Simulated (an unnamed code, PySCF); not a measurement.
Si(Cl)2(Br)(Me) (CH3BrCl2Si), SMILES C[Si](Cl)(Cl)Br. Atoms are numbered in the order given.

```xyz
8

C     -0.7929    -2.1227     0.0000
Si    -0.4854    -0.2917     0.0000
Cl    -1.3271     0.5780    -1.6701
Cl    -1.3271     0.5780     1.6701
Br     1.6926     0.1327     0.0000
H     -0.3457    -2.5798    -0.8960
H     -0.3457    -2.5798     0.8960
H     -1.8764    -2.3194     0.0000
```
Charge 0, spin multiplicity 1.

Geometry: TPSSh-D3(BJ)/def2-SVP.

Vertical ionisation energy (IE) and electron affinity (EA) in eV. Rows of orbital energies are one-electron estimates. Where ΔSCF, EOM or ADC give a negative EA the extra electron is unbound and the value depends on the basis.

| level | IE | EA |
|---|---|---|
| −ε(HOMO), −ε(LUMO), ωB97X/def2-TZVP (PySCF) | 11.10 | -1.78 |
| −ε(HOMO), −ε(LUMO), PBE/def2-TZVP (PySCF) | [?] | [?] |
| ΔSCF, PBE0/def2-SVPD (unnamed code), final states of multiplicity 2 and 2 | 10.84 | -0.67 |
| ΔSCF, PBE/def2-SVPD (unnamed code), final states of multiplicity 2 and 2 | 10.34 | -0.46 |

Q: Fill in the missing entries. (The exact figures need the calculation; the answer reports its results.)

A: 
- −ε(HOMO), −ε(LUMO), PBE/def2-TZVP (PySCF), IE: 7.41
- −ε(HOMO), −ε(LUMO), PBE/def2-TZVP (PySCF), EA: 1.36

Q: What vertical singlet–triplet gap does ΔSCF give with PBE0/def2-SVPD (unnamed code) and with PBE/def2-SVPD (unnamed code)? (An estimate is asked for; the answer gives what the named calculation found.)

A: 6.44 and 5.95 eV (triplet above singlet where positive).
